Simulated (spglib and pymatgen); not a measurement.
Film: Nd(NiSn)2, P4/nmm, origin choice 1 (No. 129), a = b = 4.3981 Å, c = 10.2017 Å, α = β = γ = 90.00°.

Substrate: TiO2, P4₂/mnm (No. 136), a = b = 4.5998 Å, c = 2.9592 Å, α = β = γ = 90.00°; face (001).

Q: Find a small coincidence cell for low-index faces of Nd(NiSn)2 on TiO2 (001), and its misfit.

A: One answer among several that fit: lattice matching after Zur and McGill, cells up to 250 Å², about 3 % in length and 1 % in angle, strain as put on the film; geometry alone, chemistry at the interface ignored.

```json
[
 {"film face": "(001)", "film meshes": "9", "substrate meshes": "8", "area (Å²)": "169.3", "side 1 (Å)": "13.01", "side 2 (Å)": "13.01", "angle (°)": "90.0", "strain 1 (%)": "-1.4", "strain 2 (%)": "-1.4"},
 {"film face": "(100)", "film meshes": "none", "substrate meshes": "–", "area (Å²)": "–", "side 1 (Å)": "–", "side 2 (Å)": "–", "angle (°)": "–", "strain 1 (%)": "–", "strain 2 (%)": "–"},
 {"film face": "(110)", "film meshes": "none", "substrate meshes": "–", "area (Å²)": "–", "side 1 (Å)": "–", "side 2 (Å)": "–", "angle (°)": "–", "strain 1 (%)": "–", "strain 2 (%)": "–"},
 {"film face": "(101)", "film meshes": "none", "substrate meshes": "–", "area (Å²)": "–", "side 1 (Å)": "–", "side 2 (Å)": "–", "angle (°)": "–", "strain 1 (%)": "–", "strain 2 (%)": "–"}
]
```

TiO2: The structure is the DFT-relaxed one (GGA, GGA+U or r2SCAN) of Materials Project entry mp-2657.

Coordinates from mp-20000 of the Materials Project (computed, not measured). (spglib and pymatgen; tolerance 0.01 Å.)
